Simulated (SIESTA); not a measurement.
SIESTA 5.4.2, DFT, PBE, numerical atomic orbitals DZP, PseudoDojo PBE standard norm-conserving (rewritten from UPF to PSML): a series of growing systems, each on 16 ranks. The k mesh and basis are held over the series and aren't claimed converged, least of all for the small cells.

```yaml
task: scf
k mesh: 1×1×1
PAO.BasisSize: DZP
PAO.EnergyShift: 0.01 Ry
MeshCutoff: 300 Ry
ElectronicTemperature: 300 K
MaxSCFIterations: 200
SCF.Mixer.Method: Pulay
SCF.Mixer.Weight: 0.25
SCF.Mixer.History: 6
SCF.DM.Tolerance: 0.0001
SolutionMethod: diagon (default)
Diag.Algorithm: Divide-and-Conquer (default)
SCF.Mix: Hamiltonian (default)
SCF.H.Tolerance: 0.001 eV (default)
SCF.Mixer.Variant: stable (default)
```

It runs on a single node (Intel Xeon 6 (Granite Rapids), 96 cores on 1 socket, 2 hardware threads a core, 3 L3 cache groups, 3 NUMA nodes).

Wall times, medians of two to five repeats, each run alone on the node (launch to exit). Unless noted, each process is bound to its own block of adjacent cores. Build: conda-forge: Open MPI, OpenBLAS, ScaLAPACK, ELSI, no OpenMP. Other compilers and libraries give other times. Scratch files lie in a memory file system.

Measured:

```csv
system,basis orbitals,electrons,real-space mesh,SCF iterations,wall time,peak memory
"diamond-structure Si, atoms displaced (Si8), 8 atoms",104,32,60×60×60,8,2.1 s,1.9 GiB
"diamond-structure Si, atoms displaced (Si16), 16 atoms",208,64,120×60×60,8,3.3 s,2.1 GiB
"diamond-structure Si, atoms displaced (Si32), 32 atoms",416,128,120×120×60,7,5.2 s,2.4 GiB
"diamond-structure Si, atoms displaced (Si64), 64 atoms",832,256,120×120×120,7,9.6 s,3.1 GiB
```

Still to run:

| system | basis orbitals | electrons | real-space mesh |
|---|---|---|---|
| diamond-structure Si, atoms displaced (Si96), 96 atoms | 1248 | 384 | 180×120×120 |
| diamond-structure Si, atoms displaced (Si144), 144 atoms | 1872 | 576 | 180×180×120 |

Estimate time and memory of the remaining systems.

The two largest measured give a power of ln(9.6/5.2) / ln(64/32) = 0.88 in the count of atoms; the table sets what it predicts beside the runs.

```csv
system,time by that power,SCF iterations,wall time,peak memory
"diamond-structure Si, atoms displaced (Si96), 96 atoms",14 s,8,16 s,3.8 GiB
"diamond-structure Si, atoms displaced (Si144), 144 atoms",20 s,8,27 s,4.8 GiB
```

From the smallest system to the largest the time grows as the power 0.9 of the count of atoms; from step to step the powers are 0.7, 0.7, 0.9, 1.3, 1.3. In the smallest, launch, exit and the like take 0.60 s of the 2.1 s.
